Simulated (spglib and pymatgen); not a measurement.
## PrPPd: a form to analyse

Space group P6₃/mmc (No. 194); a = 4.236 Å, b = 4.236 Å, c = 7.946 Å, α = 90.00°, β = 90.00°, γ = 120.00°

```
atom  site  symmetry       x       y       z
----  ----  --------  ------  ------  ------
Pr      2a      -3m.  0.0000  0.0000  0.0000
P       2d      -6m2  0.6667  0.3333  0.2500
Pd      2c      -6m2  0.3333  0.6667  0.2500
```

Task: Which lines does a powder of this crystal give with Cu Kα radiation (λ = 1.54184 Å)?

Result: Simulated powder pattern, Cu Kα, λ = 1.54184 Å (kinematic, ideal powder, no thermal factors, no anomalous dispersion; the 30 strongest lines at most, above 1 %, up to 2θ = 90°):

| 2θ (°) | d (Å) | I/Imax (%) | hkl |
|---|---|---|---|
| 24.26 | 3.668 | 12 | (1 0 -1 0) |
| 26.77 | 3.331 | 18 | (1 0 -1 1) |
| 33.24 | 2.695 | 100 | (1 0 -1 2) |
| 42.08 | 2.147 | 5.5 | (1 0 -1 3) |
| 42.69 | 2.118 | 44 | (1 1 -2 0) |
| 45.67 | 1.987 | 12 | (0004) |
| 49.71 | 1.834 | 1.8 | (2 0 -2 0) |
| 51.11 | 1.787 | 3.0 | (2 0 -2 1) |
| 52.38 | 1.747 | 3.2 | (1 0 -1 4) |
| 55.15 | 1.665 | 23 | (2 0 -2 2) |
| 61.49 | 1.508 | 1.7 | (2 0 -2 3) |
| 63.83 | 1.458 | 1.5 | (1 0 -1 5) |
| 64.29 | 1.449 | 25 | (1 1 -2 4) |
| 67.56 | 1.387 | 1.5 | (2 1 -3 0) |
| 68.72 | 1.366 | 2.3 | (2 1 -3 1) |
| 69.79 | 1.348 | 1.4 | (2 0 -2 4) |
| 72.16 | 1.309 | 20 | (2 1 -3 2) |
| 76.47 | 1.246 | 8.6 | (1 0 -1 6) |
| 77.74 | 1.228 | 1.6 | (2 1 -3 3) |
| 78.17 | 1.223 | 7.1 | (3 0 -3 0) |
| 85.38 | 1.137 | 1.7 | (2 1 -3 4) |

Structure: Materials Project mp-10867, relaxed with DFT. By spglib and pymatgen, symprec 0.01 Å.
